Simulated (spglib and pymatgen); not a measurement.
```cif
data_Ag8Sm6Sn8
_chemical_formula_sum 'Sm6 Ag8 Sn8'
_space_group_name_H-M_alt 'Immm'
_space_group_IT_number 71
_space_group_name_Hall '-I 2 2'
_cell_length_a 4.62069
_cell_length_b 7.37095
_cell_length_c 15.41141
_cell_angle_alpha 90.000
_cell_angle_beta 90.000
_cell_angle_gamma 90.000
loop_
_atom_site_label
_atom_site_type_symbol
_atom_site_symmetry_multiplicity
_atom_site_Wyckoff_symbol
_atom_site_fract_x
_atom_site_fract_y
_atom_site_fract_z
_atom_site_occupancy
Sm1 Sm 4 j 0.00000 0.50000 0.12912 1
Sm2 Sm 2 a 0.00000 0.00000 0.00000 1
Ag1 Ag 8 l 0.00000 0.30462 0.32930 1
Sn1 Sn 4 i 0.00000 0.00000 0.21561 1
Sn2 Sn 4 h 0.00000 0.19477 0.50000 1
```

Question: How many optical modes are there at Γ, of which symmetry, and which show in IR and Raman spectra?

Answer: Point group mmm, 11 atoms in the primitive cell, 33 modes. Γ = 5Ag + 2B1g + 3B2g + 5B3g + Au + 6B1u + 6B2u + 5B3u. Acoustic: B1u + B2u + B3u. IR active: 5B1u + 5B2u + 4B3u. Raman active: 5Ag + 2B1g + 3B2g + 5B3g. Silent: Au. (Labels as in phonopy's character tables, standard setting.)

The structure is the DFT-relaxed one (GGA, GGA+U or r2SCAN) of Materials Project entry mp-1205500. (spglib and pymatgen; tolerance 0.01 Å.)
